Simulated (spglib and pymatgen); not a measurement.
Ce(AlPd)2: tetragonal, a = 4.3087 Å, b = 4.3087 Å, c = 10.3834 Å, α = 90.00°, β = 90.00°, γ = 90.00°.

Task: Give the spacings of the planes (1 3 -1) and (-1 1 0) and the angle between them.

Result: d(1 3 -1) = 1.351 Å, d(-1 1 0) = 3.047 Å, angle between normals 63.7°; both lie in the zone [114].

Task: Compute d for (1 -1 3) and (2 1 -2) and their interplanar angle.

Result: d(1 -1 3) = 2.287 Å, d(2 1 -2) = 1.806 Å, angle between normals 90.4°; both lie in the zone [-1 8 3].

Task: Compute d for (-2 2 1) and (223) and their interplanar angle.

Result: d(-2 2 1) = 1.507 Å, d(223) = 1.394 Å, angle between normals 86.6°; both lie in the zone [1 2 -2].

Coordinates from mp-1078340 of the Materials Project (computed, not measured). Analysis: spglib and pymatgen, 0.01 Å.
